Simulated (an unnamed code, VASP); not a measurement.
# GeH2: VASP beside the unnamed code, part 2 of 2

Aim: how closely do two programs agree when they are given the same cell, functional and k mesh? The cell is generated by rule, not measured, and may not be a known phase. The cell is taken from a series of runs on this material, whose earlier steps may have relaxed, scaled, displaced or heated it; both programs get it as it stands.

VASP 6.6.1 and the unnamed code.

So far. Step 2 (unnamed code: single point, PBEsol, pair 1): The run ends at a pressure of 11.64 GPa, with forces up to 1.9 eV/Å.

The structure was built from a prototype and need not be the compound's stable phase.

## (5) the unnamed code: single point, PBEsol, pair 2

Level of this step: the unnamed code beside VASP: Kohn-Sham DFT, plane waves, PBEsol (unnamed code).

With cell and atoms fixed, the geometry can't cause a difference; cores, projectors, grids and the points listed under the comparison can.

The cell is taken from a series of runs on this material, whose earlier steps may have relaxed, scaled, displaced or heated it; both programs get it as it stands.

Input file input.yaml:

```yaml
crystal:
  lattice:
    - [4.3161536403, 0.0, 0.0]
    - [0.0, 4.3161536403, 0.0]
    - [0.0, 0.0, 6.5002619433]
  atoms:
    - { symbol: Ge, position: [-2.38318e-05, 2.38318e-05, 0.0] }
    - { symbol: Ge, position: [2.38318e-05, -2.38318e-05, 0.5] }
    - { symbol: Ge, position: [0.4999761682, 0.4999761682, 0.25] }
    - { symbol: Ge, position: [0.5000238318, 0.5000238318, 0.75] }
    - { symbol: H, position: [0.3093121637, 0.3099418767, 0.0061464913] }
    - { symbol: H, position: [0.3099418767, 0.3093121637, 0.4938535087] }
    - { symbol: H, position: [0.6900581233, 0.6906878363, -0.0061464913] }
    - { symbol: H, position: [0.6906878363, 0.6900581233, 0.5061464913] }
    - { symbol: H, position: [0.8093121637, 0.1900581233, 0.2438535087] }
    - { symbol: H, position: [0.8099418767, 0.1906878363, 0.7561464913] }
    - { symbol: H, position: [0.1900581233, 0.8093121637, 0.2561464913] }
    - { symbol: H, position: [0.1906878363, 0.8099418767, 0.7438535087] }
kpoints:
  mp_grid: { grid: [8, 8, 6] }
hamiltonian:
  xc: pbesol
scf:
  occupations: { method: methfessel_paxton, width: 0.15 }
output:
  forces: true
  stress: true
  eigenvalues: true
```

On the command line:

```sh
dft run input.yaml --threads 8 --pin off --max-ram 14336MiB --backend cpu --events-out ev --progress --plain --runs-dir out
```

Numbers of over 12 decimals in the logs are rounded to 6 here.

Log:

```text
[...]
Crystal: 12 atoms, lattice volume = 121.095 Å³
Basis set: ecut = 420 eV, 2333 PW (Γ), exchange–correlation on 60×60×90 points (8 copies of the dense FFT grid, shifted against one another)
Bands: 44, of which v1, the nominal top of the filled ones, is band 32 counted from 1 (31 counted from 0)
Symmetry: 8 space group operations
[...]
k-points: 60 of 384 (time reversal used)
[...]
k-point 0: bands = [... 28 lower, 3.0844, 3.0844, 5.4108, 7.5101, 7.5364, 8.5791, 9.0335, 9.8879, ... 8 higher]
  k-point 1: bands = [... 28 lower, 2.6761, 4.3251, 4.6720, 7.8403, 7.8563, 9.0633, 9.1295, 9.9227, ... 8 higher]
  k-point 2: bands = [... 28 lower, 2.2488, 3.2358, 5.7617, 8.6378, 8.6637, 9.1666, 9.4176, 9.8312, ... 8 higher]
  k-point 59: bands = [... 28 lower, 4.5151, 4.5151, 4.5151, 4.5151, 8.2936, 8.2936, 8.2936, 8.2936, ... 8 higher]
[key lines of the parts left out:]
SCF converged after 8 iterations
Free energy (F): -17133.511900 eV
Fermi energy:    7.180231 eV
P = ⅓ Tr σ = 0.0091 GPa (0.091 kbar)
```

Elapsed: 3.7 s, on 8 threads of Arm Neoverse V2, shared host.

The run ends at a pressure of 0.01 GPa, with forces up to 0.11 eV/Å.

## (6) VASP: single point, PBEsol, pair 2

The same cell, functional, mesh and smearing now go to VASP, with its own data sets.

Input file INCAR:

```
SYSTEM = GeH2
PREC = Accurate
ENCUT = 500
EDIFF = 1E-06
NELM = 120
ISMEAR = 1
SIGMA = 0.15
LREAL = .FALSE.
ALGO = Normal
GGA = PS
NBANDS = 44
LORBIT = 11
LWAVE = .FALSE.
LCHARG = .FALSE.
ISIF = 2
LASPH = .TRUE.
GGA_COMPAT = .FALSE.
KPAR = 2
```

Input file POSCAR:

```
GeH2
1.0
    4.3161536403      0.0000000000      0.0000000000
    0.0000000000      4.3161536403      0.0000000000
    0.0000000000      0.0000000000      6.5002619433
Ge H
4 8
Direct
    0.9999761682      0.0000238318      0.0000000000
    0.0000238318      0.9999761682      0.5000000000
    0.4999761682      0.4999761682      0.2500000000
    0.5000238318      0.5000238318      0.7500000000
    0.3093121637      0.3099418767      0.0061464913
    0.3099418767      0.3093121637      0.4938535087
    0.6900581233      0.6906878363      0.9938535087
    0.6906878363      0.6900581233      0.5061464913
    0.8093121637      0.1900581233      0.2438535087
    0.8099418767      0.1906878363      0.7561464913
    0.1900581233      0.8093121637      0.2561464913
    0.1906878363      0.8099418767      0.7438535087
```

Input file KPOINTS:

```
Automatic mesh
0
Gamma
8 8 6
0 0 0
```

Potentials, in the order of the species: Ge_d and H (PBE family, release 64).

On the command line:

```sh
mpirun -np 2 vasp_std
```

Log:

```text
[banner, memory and clock lines left out]
running    2 mpi-ranks, on    1 nodes
[...]
[... a notice as in an earlier step ...]

 LDA part: xc-table for (Slater+PW92), standard interpolation
 POSCAR, INCAR and KPOINTS ok, starting setup
[...]
entering main loop
       N       E                     dE             d eps       ncg     rms          rms(c)
DAV:   1     0.598575125838E+03    0.59858E+03   -0.28978E+04  6508   0.349E+03
DAV:   2     0.719459841139E+02   -0.52663E+03   -0.49749E+03  5280   0.833E+02
DAV:   3    -0.342974448106E+02   -0.10624E+03   -0.10257E+03  5964   0.200E+02
DAV:   4    -0.411623219581E+02   -0.68649E+01   -0.67697E+01  6244   0.562E+01
[...]
DAV:  11    -0.404432329963E+02   -0.31539E-05   -0.14134E-04  6836   0.105E-01    0.198E-02
DAV:  12    -0.404432263566E+02    0.66398E-05   -0.17562E-05  6168   0.325E-02    0.646E-03
DAV:  13    -0.404432257540E+02    0.60257E-06   -0.21332E-06  3964   0.831E-03
   1 F= -.40443226E+02 E0= -.40442486E+02  d E =-.221932E-02
```

Parts of OUTCAR (step 6):

```text
  Total        0.0115163      0.0115163     -0.5562870      0.0000000      0.0000000      0.0000000
  in kB        0.1523699      0.1523699     -7.3601190      0.0000000      0.0000000      0.0000000
  external PRESSURE =      -2.3517931 kB  Pullay stress =       0.0000000 kB

 POSITION                                       TOTAL-FORCE (eV/Angst)
 -----------------------------------------------------------------------------------
      4.31605      0.00010      0.00000        -0.018361      0.018361      0.000000
      0.00010      4.31605      3.25013         0.018361     -0.018361      0.000000
      2.15797      2.15797      1.62507        -0.018361     -0.018361      0.000000
      2.15818      2.15818      4.87520         0.018361      0.018361      0.000000
      1.33504      1.33776      0.03995        -0.012647     -0.008517      0.106584
      1.33776      1.33504      3.21018        -0.008517     -0.012647     -0.106584
      2.97840      2.98111      6.46031         0.008517      0.012647     -0.106584
      2.98111      2.97840      3.29008         0.012647      0.008517      0.106584
      3.49312      0.82032      1.58511        -0.012647      0.008517     -0.106584
      3.49583      0.82304      4.91515        -0.008517      0.012647      0.106584
      0.82032      3.49312      1.66502         0.008517     -0.012647      0.106584
      0.82304      3.49583      4.83524         0.012647     -0.008517     -0.106584
 -----------------------------------------------------------------------------------
    total drift:                               -0.000000      0.000000     -0.000000

  FREE ENERGIE OF THE ION-ELECTRON SYSTEM (eV)
  ---------------------------------------------------
  free  energy   TOTEN  =       -40.4432257540 eV

  energy  without entropy=      -40.4410064319  energy(sigma->0) =      -40.44248598

[... 3 further parts left out ...]
[key lines of the parts left out:]
E-fermi :   4.3289
```

The run ends at a pressure of -0.24 GPa, with forces up to 0.11 eV/Å.

## (7) Differences

Both answers:

```tsv
quantity	unnamed code	VASP	difference
pressure (GPa)	0.01	-0.24	+0.24
```

Forces on 7 of the 12 atoms, those with the largest forces and the largest differences (eV/Å; atoms numbered as in POSCAR):

```tsv
atom	unnamed code x, y, z	VASP x, y, z
H5	-0.012, -0.007, 0.107	-0.013, -0.009, 0.107
H6	-0.007, -0.012, -0.107	-0.009, -0.013, -0.107
H8	0.012, 0.007, 0.107	0.013, 0.009, 0.107
H9	-0.012, 0.007, -0.107	-0.013, 0.009, -0.107
H10	-0.007, 0.012, 0.107	-0.009, 0.013, 0.107
H11	0.007, -0.012, 0.107	0.009, -0.013, 0.107
H12	0.012, -0.007, -0.107	0.013, -0.009, -0.107
```

The forces differ by 0.7 meV/Å r.m.s., which is 1.4 % of the r.m.s. force of 0.051 eV/Å (both taken over all components).

## (8) the unnamed code: single point, PBEsol, pair 3

With cell and atoms fixed, the geometry can't cause a difference; cores, projectors, grids and the points listed under the comparison can.

The cell is taken from a series of runs on this material, whose earlier steps may have relaxed, scaled, displaced or heated it; both programs get it as it stands.

Input file input.yaml:

```yaml
crystal:
  lattice:
    - [4.3161536403, 0.0, 0.0]
    - [0.0, 4.3161536403, 0.0]
    - [0.0, 0.0, 6.5002619433]
  atoms:
    - { symbol: Ge, position: [-4.76636e-05, 4.76636e-05, 0.0] }
    - { symbol: Ge, position: [4.76636e-05, -4.76636e-05, 0.5] }
    - { symbol: Ge, position: [0.4999523364, 0.4999523364, 0.25] }
    - { symbol: Ge, position: [0.5000476636, 0.5000476636, 0.75] }
    - { symbol: H, position: [0.3089973071, 0.3102567332, 0.0122929826] }
    - { symbol: H, position: [0.3102567332, 0.3089973071, 0.4877070174] }
    - { symbol: H, position: [0.6897432668, 0.6910026929, -0.0122929826] }
    - { symbol: H, position: [0.6910026929, 0.6897432668, 0.5122929826] }
    - { symbol: H, position: [0.8089973071, 0.1897432668, 0.2377070174] }
    - { symbol: H, position: [0.8102567332, 0.1910026929, 0.7622929826] }
    - { symbol: H, position: [0.1897432668, 0.8089973071, 0.2622929826] }
    - { symbol: H, position: [0.1910026929, 0.8102567332, 0.7377070174] }
kpoints:
  mp_grid: { grid: [8, 8, 6] }
hamiltonian:
  xc: pbesol
scf:
  occupations: { method: methfessel_paxton, width: 0.15 }
output:
  forces: true
  stress: true
  eigenvalues: true
```

On the command line:

```sh
dft run input.yaml --threads 8 --pin off --max-ram 14336MiB --backend cpu --events-out ev --progress --plain --runs-dir out
```

Log:

```text
[...]
Crystal: 12 atoms, lattice volume = 121.095 Å³
Basis set: ecut = 420 eV, 2333 PW (Γ), exchange–correlation on 60×60×90 points (8 copies of the dense FFT grid, shifted against one another)
Bands: 44, of which v1, the nominal top of the filled ones, is band 32 counted from 1 (31 counted from 0)
Symmetry: 8 space group operations
[...]
k-points: 60 of 384 (time reversal used)
[...]
k-point 0: bands = [... 28 lower, 3.0881, 3.0881, 5.3875, 7.4780, 7.5823, 8.5743, 9.0332, 9.8832, ... 8 higher]
  k-point 1: bands = [... 28 lower, 2.6806, 4.3251, 4.6692, 7.8053, 7.8685, 9.0737, 9.1293, 9.9154, ... 8 higher]
  k-point 2: bands = [... 28 lower, 2.2517, 3.2562, 5.7571, 8.5587, 8.6497, 9.2126, 9.4186, 9.8547, ... 8 higher]
  k-point 59: bands = [... 28 lower, 4.5066, 4.5066, 4.5066, 4.5066, 8.3070, 8.3070, 8.3070, 8.3070, ... 8 higher]
[key lines of the parts left out:]
SCF converged after 8 iterations
Free energy (F): -17133.562920 eV
Fermi energy:    7.219522 eV
P = ⅓ Tr σ = 0.0977 GPa (0.977 kbar)
```

Run time: 3.8 s. Hardware: 8 threads of Arm Neoverse V2, shared host.

The run ends at a pressure of 0.10 GPa, with forces up to 0.21 eV/Å.

## (9) VASP: single point, PBEsol, pair 3

The same cell, functional, mesh and smearing now go to VASP, with its own data sets.

INCAR is that of step 6.

Input file POSCAR:

```
GeH2
1.0
    4.3161536403      0.0000000000      0.0000000000
    0.0000000000      4.3161536403      0.0000000000
    0.0000000000      0.0000000000      6.5002619433
Ge H
4 8
Direct
    0.9999523364      0.0000476636      0.0000000000
    0.0000476636      0.9999523364      0.5000000000
    0.4999523364      0.4999523364      0.2500000000
    0.5000476636      0.5000476636      0.7500000000
    0.3089973071      0.3102567332      0.0122929826
    0.3102567332      0.3089973071      0.4877070174
    0.6897432668      0.6910026929      0.9877070174
    0.6910026929      0.6897432668      0.5122929826
    0.8089973071      0.1897432668      0.2377070174
    0.8102567332      0.1910026929      0.7622929826
    0.1897432668      0.8089973071      0.2622929826
    0.1910026929      0.8102567332      0.7377070174
```

KPOINTS is that of step 6.

On the command line:

```sh
mpirun -np 2 vasp_std
```

Log:

```text
[... set-up lines as in an earlier step ...]
 entering main loop
       N       E                     dE             d eps       ncg     rms          rms(c)
DAV:   1     0.598260663721E+03    0.59826E+03   -0.28975E+04  6500   0.349E+03
DAV:   2     0.717364326396E+02   -0.52652E+03   -0.49745E+03  5280   0.832E+02
DAV:   3    -0.343305610561E+02   -0.10607E+03   -0.10242E+03  5964   0.200E+02
DAV:   4    -0.412172503265E+02   -0.68867E+01   -0.67851E+01  6240   0.564E+01
[...]
DAV:  11    -0.404940035007E+02   -0.49954E-05   -0.16122E-04  6828   0.113E-01    0.226E-02
DAV:  12    -0.404939949248E+02    0.85759E-05   -0.21107E-05  6208   0.372E-02    0.679E-03
DAV:  13    -0.404939943212E+02    0.60366E-06   -0.27236E-06  4156   0.924E-03
   1 F= -.40493994E+02 E0= -.40493798E+02  d E =-.589540E-03
```

Parts of OUTCAR (step 9):

```text
  Total        0.0712433      0.0712433     -0.4796838      0.0000000      0.0000000      0.0000000
  in kB        0.9426051      0.9426051     -6.3465982      0.0000000      0.0000000      0.0000000
  external PRESSURE =      -1.4871293 kB  Pullay stress =       0.0000000 kB

 POSITION                                       TOTAL-FORCE (eV/Angst)
 -----------------------------------------------------------------------------------
      4.31595      0.00021      0.00000        -0.034353      0.034353     -0.000000
      0.00021      4.31595      3.25013         0.034353     -0.034353     -0.000000
      2.15787      2.15787      1.62507        -0.034353     -0.034353     -0.000000
      2.15828      2.15828      4.87520         0.034353      0.034353     -0.000000
      1.33368      1.33912      0.07991        -0.018133     -0.009271      0.206798
      1.33912      1.33368      3.17022        -0.009271     -0.018133     -0.206798
      2.97704      2.98247      6.42035         0.009271      0.018133     -0.206798
      2.98247      2.97704      3.33004         0.018133      0.009271      0.206798
      3.49176      0.81896      1.54516        -0.018133      0.009271     -0.206798
      3.49719      0.82440      4.95510        -0.009271      0.018133      0.206798
      0.81896      3.49176      1.70497         0.009271     -0.018133      0.206798
      0.82440      3.49719      4.79529         0.018133     -0.009271     -0.206798
 -----------------------------------------------------------------------------------
    total drift:                               -0.000000      0.000000      0.000000

  FREE ENERGIE OF THE ION-ELECTRON SYSTEM (eV)
  ---------------------------------------------------
  free  energy   TOTEN  =       -40.4939943212 eV

  energy  without entropy=      -40.4934047817  energy(sigma->0) =      -40.49379781

[... 2 parts as in an earlier step ...]

[... 1 further part left out ...]
[key lines of the parts left out:]
E-fermi :   4.3681
```

The run ends at a pressure of -0.15 GPa, with forces up to 0.21 eV/Å.

## (10) Comparison

Compared:

```tsv
quantity	unnamed code	VASP	difference
pressure (GPa)	0.10	-0.15	+0.25
```

Forces on 7 of the 12 atoms, those with the largest forces and the largest differences (eV/Å; atoms numbered as in POSCAR):

```tsv
atom	unnamed code x, y, z	VASP x, y, z
H5	-0.017, -0.008, 0.208	-0.018, -0.009, 0.207
H7	0.008, 0.017, -0.208	0.009, 0.018, -0.207
H8	0.017, 0.008, 0.208	0.018, 0.009, 0.207
H9	-0.017, 0.008, -0.208	-0.018, 0.009, -0.207
H10	-0.008, 0.017, 0.208	-0.009, 0.018, 0.207
H11	0.008, -0.017, 0.208	0.009, -0.018, 0.207
H12	0.017, -0.008, -0.208	0.018, -0.009, -0.207
```

The forces differ by 0.8 meV/Å r.m.s., which is 0.8 % of the r.m.s. force of 0.099 eV/Å (both taken over all components).

## (11) Results

| Quantity | Value |
| --- | --- |
| r.m.s. force difference (single point, PBEsol, pair 1) | 1.2 % of the r.m.s. force |
| r.m.s. force difference (single point, PBEsol, pair 2) | 0.73 meV/Å |
| r.m.s. force difference (single point, PBEsol, pair 3) | 0.75 meV/Å |

What this shows: The r.m.s. force difference is 1.2 % of the r.m.s. force (single point, PBEsol, pair 1), within the 3 % picked in this series as the mark of a large difference. 5 further pairs of this series are not shown here. Such differences can come from data sets, numerical settings and the points named under the comparisons, not from the functional's error against experiment.

[Lines on the potential files, build, host, timing and source positions are cut from VASP's logs without a mark.]

[Logs are printed without paths, hosts, clocks, repeated set-up lines and the standing remarks that a program may print on its own settings, such as how far it seeks lower states.]

[Hosts, paths, dates, database ids (printed as entryN), source tags and the programs' standing remarks are cut or masked in the printed files.]

[VASP runs that did not converge can be left out without a line of their own.]
